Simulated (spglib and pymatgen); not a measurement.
A powder of Cr2B is tetragonal.

Simulated powder pattern, Cu Kα, λ = 1.54184 Å (kinematic, ideal powder, no thermal factors, no anomalous dispersion; the 18 strongest lines at most, above 1 %, up to 2θ = 90°):

```
2θ (°)  I/Imax (%)
------  ----------
24.64          7.2
35.12           16
42.61           23
45.05          100
49.84          6.6
50.51          2.8
56.36           13
56.98           13
73.69          6.5
74.23          1.7
79.58          5.8
79.72           15
80.77           14
84.85          1.2
89.55          3.5
```

Task: What lattice and cell parameters give these lines?

Result: Centring I, a = b = 5.1105 Å, c = 4.2439 Å, α = β = γ = 90.00°. Lines: 24.64° (110), 35.12° (200), 42.61° (002), 45.05° (211), 49.84° (112), 50.51° (220), 56.36° (202), 56.98° (310), 73.69° (312), 74.23° (400), 79.58° (330), 79.72° (213), 80.77° (411), 84.85° (420), 89.55° (402). The structure behind the pattern has space group I4/mcm (No. 140); the lines alone need not fix it.

The structure is the DFT-relaxed one (GGA, GGA+U or r2SCAN) of Materials Project entry mp-15809. (spglib and pymatgen; tolerance 0.01 Å.)
